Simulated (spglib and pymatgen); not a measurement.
```cif
data_Ag8Nb8Rb16Se32
_chemical_formula_sum 'Rb16 Nb8 Ag8 Se32'
_space_group_name_H-M_alt 'Fddd :1'
_space_group_IT_number 70
_space_group_name_Hall 'F 2 2 -1d'
_cell_length_a 6.15553
_cell_length_b 14.36711
_cell_length_c 24.93541
_cell_angle_alpha 90.000
_cell_angle_beta 90.000
_cell_angle_gamma 90.000
loop_
_atom_site_label
_atom_site_type_symbol
_atom_site_symmetry_multiplicity
_atom_site_Wyckoff_symbol
_atom_site_fract_x
_atom_site_fract_y
_atom_site_fract_z
_atom_site_occupancy
Rb1 Rb 16 g 0.00000 0.00000 0.31955 1
Nb1 Nb 8 b 0.50000 0.50000 0.50000 1
Ag1 Ag 8 a 0.00000 0.00000 0.00000 1
Se1 Se 32 h 0.28070 0.10115 0.05724 1
```

Task: Treat the ions as point charges Rb +1, Nb +5, Ag +1, Se -2: what are the Madelung potentials and the lattice sum per formula unit?

Result: Ewald energy -172.60 eV per Rb2NbAgSe4 (-16653 kJ/mol). Potentials: Rb (16g) -7.96 V, Nb (8b) -35.12 V, Ag (8a) -6.78 V, Se (32h) 18.36 V (zero of potential: the cell average). This is the point-charge term alone, without repulsion, polarisation or covalency.

Coordinates from mp-9764 of the Materials Project (computed, not measured). Analysis: spglib and pymatgen, 0.01 Å.
